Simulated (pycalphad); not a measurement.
## Phase fractions of Zr-30.8Al (at.%)

Source of the numbers: pycalphad with the COST 507 light-alloy database (1999); pressure 1 atm. The data set is of 1999 and partly superseded. Amounts are mole fractions of atoms. Diffusion is slow at the low end, where real alloys seldom reach equilibrium.

```json
[
 {"T (°C)": "1427", "liquid": "1.000", "AL3ZR5": "-", "bcc": "-", "ALZR2": "-", "ALZR3": "-"},
 {"T (°C)": "1327", "liquid": "-", "AL3ZR5": "0.573", "bcc": "0.427", "ALZR2": "-", "ALZR3": "-"},
 {"T (°C)": "1227", "liquid": "-", "AL3ZR5": "-", "bcc": "0.178", "ALZR2": "0.822", "ALZR3": "-"},
 {"T (°C)": "1127", "liquid": "-", "AL3ZR5": "-", "bcc": "0.148", "ALZR2": "0.852", "ALZR3": "-"},
 {"T (°C)": "1027", "liquid": "-", "AL3ZR5": "-", "bcc": "0.128", "ALZR2": "0.872", "ALZR3": "-"},
 {"T (°C)": "927", "liquid": "-", "AL3ZR5": "-", "bcc": "-", "ALZR2": "0.696", "ALZR3": "0.304"},
 {"T (°C)": "827", "liquid": "-", "AL3ZR5": "-", "bcc": "-", "ALZR2": "0.696", "ALZR3": "0.304"},
 {"T (°C)": "727", "liquid": "-", "AL3ZR5": "-", "bcc": "-", "ALZR2": "0.696", "ALZR3": "0.304"},
 {"T (°C)": "627", "liquid": "-", "AL3ZR5": "-", "bcc": "-", "ALZR2": "0.696", "ALZR3": "0.304"},
 {"T (°C)": "527", "liquid": "-", "AL3ZR5": "-", "bcc": "-", "ALZR2": "0.696", "ALZR3": "0.304"},
 {"T (°C)": "427", "liquid": "-", "AL3ZR5": "-", "bcc": "-", "ALZR2": "0.696", "ALZR3": "0.304"},
 {"T (°C)": "327", "liquid": "-", "AL3ZR5": "-", "bcc": "-", "ALZR2": "0.696", "ALZR3": "0.304"},
 {"T (°C)": "227", "liquid": "-", "AL3ZR5": "-", "bcc": "-", "ALZR2": "0.696", "ALZR3": "0.304"}
]
```

Database names, with the compositions (at.%) that they take in these runs: AL3ZR5: Zr 62 Al 38; ALZR2: Zr 67 Al 33; ALZR3: Zr 75 Al 25.
